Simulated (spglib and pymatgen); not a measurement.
Nd(BIr)2: a form to analyse

Nd(BIr)₂: orthorhombic, a = 6.0161 Å, b = 9.3990 Å, c = 10.6736 Å, α = 90.00°, β = 90.00°, γ = 90.00°.

Problem. Give the spacings of the planes (310) and (2 -1 3) and the angle between them.

Solution. d(310) = 1.961 Å, d(2 -1 3) = 2.231 Å, angle between normals 47.5°; both lie in the zone [3 -9 -5].

Problem. Give the spacings of the planes (021) and (211) and the angle between them.

Solution. d(021) = 4.301 Å, d(211) = 2.767 Å, angle between normals 68.0°; both lie in the zone [1 2 -4].

Problem. Give the spacings of the planes (-2 3 3) and (-1 1 3) and the angle between them.

Solution. d(-2 3 3) = 1.853 Å, d(-1 1 3) = 2.912 Å, angle between normals 24.9°; both lie in the zone [631].

Coordinates from mp-1078948 of the Materials Project (computed, not measured). (spglib and pymatgen; tolerance 0.01 Å.)
